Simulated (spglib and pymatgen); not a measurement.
Space group Pnma (No. 62); a = 5.1527 Å, b = 3.0491 Å, c = 5.7655 Å, α = 90.00°, β = 90.00°, γ = 90.00°

```tsv
atom	site	symmetry	x	y	z
Fe	4c	.m.	0.0009	0.2500	0.7981
P	4c	.m.	0.1909	0.2500	0.4329
```

In the conventional cell, repeated periodically, the Fe atom at (0.0009, 0.2500, 0.7981) of the first cell is replaced by Sc; no atom relaxes.

Task: Give the symmetry of the changed crystal and its independent sites.

Result: Monoclinic, point group m (order 2, from 8), Pearson symbol mP8. Geometry alone; nothing is said of energy. Sites in one of the equivalent settings:

Space group Pm (No. 6); a = 5.153 Å, b = 3.049 Å, c = 5.766 Å, α = β = γ = 90.00°

```csv
atom,site,symmetry,x,y,z
Fe,1a,m,0.5009,0.0000,0.7019
Fe,1b,m,0.4991,0.5000,0.2981
Fe,1b,m,0.9991,0.5000,0.2019
Sc,1a,m,0.0009,0.0000,0.7981
P,1a,m,0.6909,0.0000,0.0671
P,1b,m,0.3091,0.5000,0.9329
P,1b,m,0.8091,0.5000,0.5671
P,1a,m,0.1909,0.0000,0.4329
```

Structure: Materials Project mp-1005, relaxed with DFT. (spglib and pymatgen; tolerance 0.01 Å.)
